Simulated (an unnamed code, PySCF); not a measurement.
System: C₂H₂, net charge 0, singlet state. 
Coordinates optimised at B3LYP-D3(BJ)/def2-TZVP (unnamed code):
```xyz
4

C      0.0080     0.0026    -0.4744
C     -0.0137    -0.0045     0.8162
H      0.9085     0.2952    -1.0090
H     -0.8741    -0.2838    -1.0421
```

Dipole moments at this geometry, in debye (magnitudes).

```csv
level,program,dipole (D)
HF/def2-TZVPD,PySCF,2.39
BP86/def2-TZVPD,PySCF,2.58
B97M-V/def2-TZVPD,unnamed code,___
B3LYP/def2-TZVPD,unnamed code,2.51
HSE06/def2-TZVPD,unnamed code,2.52
CCSD(T)/aug-cc-pVDZ,unnamed code,___
```

**Question.** Fill in the missing entries.

**Answer.** 
- B97M-V/def2-TZVPD, dipole (D): 2.51
- CCSD(T)/aug-cc-pVDZ, dipole (D): 2.41
